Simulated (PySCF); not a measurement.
Input for PySCF: R-B3LYP/6-31G* on C2H6Ge (SMILES [CH3][Ge][CH3]), a point of a torsion scan.

```python
from pyscf import gto, scf, dft, mp
from pyscf.data.elements import chemcore

mol = gto.M(
    atom='''
    C     1.48149383   -0.05268003    0.06609317
    Ge    0.15611266    0.51464169   -1.36839842
    C    -1.32846151   -0.71191174   -0.71641008
    H     1.93050376   -1.00236076   -0.22774160
    H     2.29414478    0.66321081    0.18656379
    H     1.00810422   -0.19747140    1.03549741
    H    -0.96289526   -1.72455828   -0.55167578
    H    -2.16726335   -0.76300275   -1.40975621
    H    -1.71024573   -0.34247203    0.23565571
    ''',
    basis='6-31g*',
    cart=True,
    charge=0, spin=0, verbose=3, max_memory=1800)
mf = dft.RKS(mol, xc='b3lyp')
mf.conv_tol = 1e-8
mf.max_cycle = 100
mf.kernel()
if not mf.converged:
    mf = mf.newton().run(mf.mo_coeff, mf.mo_occ)
```

Output:

```
converged SCF energy = -2156.56328873386
```

Self-consistency was reached.

Cost: around 40 core-seconds (rough).
